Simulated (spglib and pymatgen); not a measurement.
**CeCoSi₃ in I4mm**

Space group I4mm (No. 107); a = b = 4.0962 Å, c = 9.4640 Å, α = β = γ = 90.00°

```
atom  site  symmetry       x       y       z
----  ----  --------  ------  ------  ------
Ce      2a       4mm  0.0000  0.0000  0.0001
Co      2a       4mm  0.0000  0.0000  0.6620
Si      2a       4mm  0.0000  0.0000  0.4256
Si      4b      2mm.  0.0000  0.5000  0.2606
```

**Question.** Do the factor-group analysis of the Γ-point phonons.

**Answer.** Point group 4mm, 5 atoms in the primitive cell, 15 modes. Γ = 4A1 + B1 + 5E. Acoustic: A1 + E. IR active: 3A1 + 4E. Raman active: 3A1 + B1 + 4E. Silent: none. (Labels as in phonopy's character tables, standard setting.)

**Question.** State what symmetry allows for the dielectric, piezoelectric and elastic tensors.

**Answer.** 
| Item | Value |
|---|---|
| Point group | 4mm |
| Centre of inversion | no |
| Chiral (Sohncke) group | no |
| Spontaneous polarisation | allowed, components z |
| Dielectric tensor | 2 independent; non-zero ε11, ε22, ε33 |
| Piezoelectric tensor | 3 independent; non-zero d15, d24, d31, d32, d33 |
| Elastic tensor | 6 independent; non-zero C11, C12, C13, C22, C23, C33, C44, C55, C66 |

(Cartesian frame: a along x, b in the xy plane; Voigt indices.)

Structure: Materials Project mp-1070753, relaxed with DFT. Worked out with spglib and pymatgen to 0.01 Å.
